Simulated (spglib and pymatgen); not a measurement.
Space group P-6 (No. 174); a = 8.9979 Å, b = 8.9979 Å, c = 3.6983 Å, α = 90.00°, β = 90.00°, γ = 120.00°

```csv
atom,site,symmetry,x,y,z
Pr,1f,-6..,0.6667,0.3333,0.5000
Pr,1a,-6..,0.0000,0.0000,0.0000
Co,3k,m..,0.2751,0.0328,0.5000
Co,3j,m..,0.3803,0.2854,0.0000
Co,3k,m..,0.0625,0.5468,0.5000
Co,3j,m..,0.2185,0.4597,0.0000
P,3j,m..,0.4386,0.0635,0.0000
P,1d,-6..,0.3333,0.6667,0.5000
P,3k,m..,0.2305,0.2600,0.5000
```

Which tensor components does the point group allow?


| Quantity | Value |
|---|---|
| Point group | -6 |
| Centre of inversion | no |
| Chiral (Sohncke) group | no |
| Spontaneous polarisation | forbidden |
| Dielectric tensor | 2 independent; non-zero ε11, ε22, ε33 |
| Piezoelectric tensor | 2 independent; non-zero d11, d12, d16, d21, d22, d26 |
| Elastic tensor | 5 independent; non-zero C11, C12, C13, C22, C23, C33, C44, C55, C66 |

(Cartesian frame: a along x, b in the xy plane; Voigt indices.)

Coordinates from mp-978102 of the Materials Project (computed, not measured). By spglib and pymatgen, symprec 0.01 Å.
